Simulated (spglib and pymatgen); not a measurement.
Simulated powder pattern, Cu Kα, λ = 1.54184 Å (kinematic, ideal powder, no thermal factors, no anomalous dispersion; the 14 strongest lines at most, above 1 %, up to 2θ = 90°):

```
2θ (°)  I/Imax (%)
------  ----------
16.50          100
17.31           58
23.71           55
24.30           32
26.40           52
26.53           51
35.78           17
36.58           15
37.43           31
38.58           17
43.37           25
48.14           30
48.52           26
49.79           25
```

**Question.** To which candidate does the pattern belong?
A) SnH4(NF)2, C2/m (No. 12), a = 10.8539 Å, b = 3.3033 Å, c = 5.1004 Å, α = γ = 90.00°, β = 105.87°
B) AlH6N2F3, C2/m (No. 12), a = 10.2473 Å, b = 3.7801 Å, c = 7.3338 Å, α = γ = 90.00°, β = 132.91°
C) GaH3NF3, Aem2 (No. 39), a = 5.5844 Å, b = 5.5201 Å, c = 9.6488 Å, α = β = γ = 90.00°

**Answer.** B, AlH6N2F3, C2/m (No. 12), a = 10.2473 Å, b = 3.7801 Å, c = 7.3338 Å, α = γ = 90.00°, β = 132.91°

Other candidates: SnH4(NF)2, DFT-relaxed, Materials Project mp-643902; GaH3NF3, DFT-relaxed, Materials Project mp-643759.

Structure: Materials Project mp-1228986, relaxed with DFT. Analysis: spglib and pymatgen, 0.01 Å.
